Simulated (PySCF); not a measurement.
Gas-phase reaction: H3SiSiCl3 → 2 SiCl + HCl + 2 H

Computed with PySCF and rigid-rotor harmonic-oscillator thermochemistry at 1 bar. † marks an energy on the PBE0/def2-TZVP geometry and frequencies. Open shells (unrestricted): SiCl (multiplicity 2), H (multiplicity 2); the rest are closed-shell singlets. Spin-orbit splitting is ignored; it lowers the true energy and changes the entropy of SiCl. B3LYP is the form with VWN-RPA correlation. H3SiSiCl3: computed as isolated molecules; such fragments, hydroxides, amides, oligomers or adducts are transient or little studied in the gas.

```tsv
level	ΔH°(298 K), kJ
B3LYP/def2-TZVP†	(withheld)
PBE/def2-TZVP†	(withheld)
PBE0/def2-QZVP†	1064
r2SCAN/def2-TZVP†	1100
ωB97M-V/def2-TZVP†	1088
```

Question: Some entries are withheld; supply them.

Answer: 
- B3LYP/def2-TZVP†, ΔH°(298 K), kJ: 1039
- PBE/def2-TZVP†, ΔH°(298 K), kJ: 1044
